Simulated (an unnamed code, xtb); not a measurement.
One start, two levels: [Ga(Me)2(NH2)]+, ligands placed rigidly round Ga1: trigonal pyramidal.

```xyz
12

Ga     0.5175     0.6384     0.8057
C      0.0936     1.2010    -1.1012
H     -0.3396     2.2026    -1.1315
H     -0.6140     0.5119    -1.5662
H      1.0044     1.2167    -1.7035
C     -1.1885    -0.4447     1.0361
H     -1.5898    -0.7302     0.0606
H     -1.9537     0.1386     1.5538
H     -1.0048    -1.3602     1.6038
N      1.5339    -0.7977     0.3095
H      2.1339    -0.8285    -0.5025
H      1.4071    -1.7479     0.6353
```
Charge +1, spin multiplicity 2.

With GFN2-xTB in xtb the first stationary point (minimum) lies 148.7 kJ/mol below the start; the intended bonds are there, in a shape that is trigonal planar; point group C2v.

Problem. What does B3LYP (VWN5)/def2-TZVP, unrestricted in the unnamed code give from the same start?

Solution. The same connectivity: the first stationary point (minimum) lies 227.6 kJ/mol below the start; the intended bonds are there, in a shape that is planar with angles of 107°, 108° and 145°; point group C2v.
Bond lengths (Å): Ga1–C2 1.964, Ga1–C6 1.964, Ga1–N10 2.022, C2–H3 1.089, C2–H4 1.090, C2–H5 1.090, C6–H7 1.090, C6–H8 1.089, C6–H9 1.090, N10–H11 1.023, N10–H12 1.023; angles (°): C2–Ga1–C6 145.0, C2–Ga1–N10 107.5, C6–Ga1–N10 107.5, Ga1–C2–H3 108.5, Ga1–C2–H4 109.5, Ga1–C2–H5 109.5, H3–C2–H4 110.1, H3–C2–H5 110.1, H4–C2–H5 109.1, Ga1–C6–H7 109.5, Ga1–C6–H8 108.5, Ga1–C6–H9 109.5, H7–C6–H8 110.1, H7–C6–H9 109.1 (the first ones only). GFN2-xTB: This xTB method has no spin polarisation; the multiplicity only sets the occupations.
B3LYP (VWN5): <S²> = 0.76. Bonds are judged by distance (1.2 times the sum of covalent radii, 1.32 for bridging hydrogen, 1.5 where pieces are held stiffly; atoms across a flat four-ring of two O, N, S or halogen bridges, and doubly bridged s-block atoms, are not joined).
